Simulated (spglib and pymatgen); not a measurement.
```
CELL_PARAMETERS angstrom
      3.91763     0.00000     0.00000
      0.00000     3.91763     0.00000
      0.00000     0.00000     6.88460
ATOMIC_POSITIONS crystal
  Ga 0.50000 0.50000 0.00000
  P  0.00000 0.00000 0.50000
  Pt 0.00000 0.50000 0.28992
  Pt 0.00000 0.50000 0.71008
  Pt 0.50000 0.00000 0.28992
  Pt 0.50000 0.00000 0.71008
  Pt 0.00000 0.00000 0.00000
```

**Question.** Compute the reciprocal basis b1, b2, b3 (a_i·b_j = 2π δ_ij).

**Answer.** rows in 1/Å:
```
1.6038  0.0000  0.0000
0.0000  1.6038  0.0000
0.0000  0.0000  0.9126
```

Zone volume 2.348 Å⁻³.

**Question.** How many irreducible k-points remain of a Γ-centred 11×11×7 mesh, with time reversal?

**Answer.** 84 of 847.

The structure is the DFT-relaxed one (GGA, GGA+U or r2SCAN) of Materials Project entry mp-1025270. (spglib and pymatgen; tolerance 0.01 Å.)
